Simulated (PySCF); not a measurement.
Gas-phase reaction: TaF₅ + F₂O = TaOF₃ + 4 F

Energies from PySCF, thermal terms from the rigid-rotor harmonic-oscillator model, ideal gas at 1 bar. † marks an energy on the PBE0/def2-TZVP geometry and frequencies; other levels use their own. MP2 and CCSD(T) freeze the core. Open shells (unrestricted): F (multiplicity 2); the rest are closed-shell singlets. Spin-orbit splitting is ignored; it lowers the true energy and changes the entropy of F. Ta: scalar-relativistic def2 core potential, no spin-orbit coupling. TaOF₃: computed as isolated molecules; such fragments, hydroxides, amides, oligomers or adducts are transient or little studied in the gas. MP2 isn't extrapolated to the basis-set limit. CCSD(T) isn't extrapolated to the basis-set limit.

CCSD(T)/def2-TZVPP† gives ΔH°(298 K) = 714 kJ.

What do MP2/def2-SVP†, PBE0/def2-SVP†, PBE0/def2-TZVP give?

MP2/def2-SVP†: 680 kJ; PBE0/def2-SVP†: 760 kJ; PBE0/def2-TZVP: 741 kJ. For scale, ΔH°(298 K) is 714 kJ at this level, 771 kJ at ωB97M-V/def2-TZVP†, and runs from 184 to 1150 kJ over the 18 levels computed.
